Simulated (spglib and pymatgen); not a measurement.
**Li3Fe2CuO6: a form to analyse**

Given:

```yaml
crystal:
  lattice:
    - [6.52058, -1.48960, 0.00000]
    - [6.52058, 1.48960, 0.00000]
    - [-1.43074, 0.00000, 5.79280]
  atoms:
    - { symbol: Li, position: [0.00000, 0.00000, 0.00000] }
    - { symbol: Li, position: [0.33653, 0.33653, 0.66679] }
    - { symbol: Li, position: [0.66347, 0.66347, 0.33321] }
    - { symbol: Fe, position: [0.33489, 0.33489, 0.16883] }
    - { symbol: Fe, position: [0.66511, 0.66511, 0.83117] }
    - { symbol: Cu, position: [0.00000, 0.00000, 0.50000] }
    - { symbol: O, position: [0.83881, 0.83881, 0.40597] }
    - { symbol: O, position: [0.16119, 0.16119, 0.59403] }
    - { symbol: O, position: [0.17030, 0.17030, 0.07213] }
    - { symbol: O, position: [0.82970, 0.82970, 0.92787] }
    - { symbol: O, position: [0.50313, 0.50313, 0.73697] }
    - { symbol: O, position: [0.49687, 0.49687, 0.26303] }
```

### Question
Find the space group, the conventional cell and the occupied Wyckoff positions.

### Answer
Monoclinic, point group 2/m, Pearson symbol mS24; the primitive cell holds 12 atoms. Sites, in one of the equivalent choices of origin:

Space group C2/m (No. 12); a = 13.041 Å, b = 2.979 Å, c = 5.967 Å, α = 90.00°, β = 103.87°, γ = 90.00°

| atom | site | symmetry | x | y | z |
|---|---|---|---|---|---|
| Li | 2a | 2/m | 0.0000 | 0.0000 | 0.0000 |
| Li | 4i | m | 0.1635 | 0.5000 | 0.3332 |
| Fe | 4i | m | 0.3349 | 0.0000 | 0.1688 |
| Cu | 2c | 2/m | 0.5000 | 0.5000 | 0.5000 |
| O | 4i | m | 0.1612 | 0.0000 | 0.5940 |
| O | 4i | m | 0.1703 | 0.0000 | 0.0721 |
| O | 4i | m | 0.4969 | 0.0000 | 0.2630 |

Structure: Materials Project mp-755180, relaxed with DFT. Analysis: spglib and pymatgen, 0.01 Å.
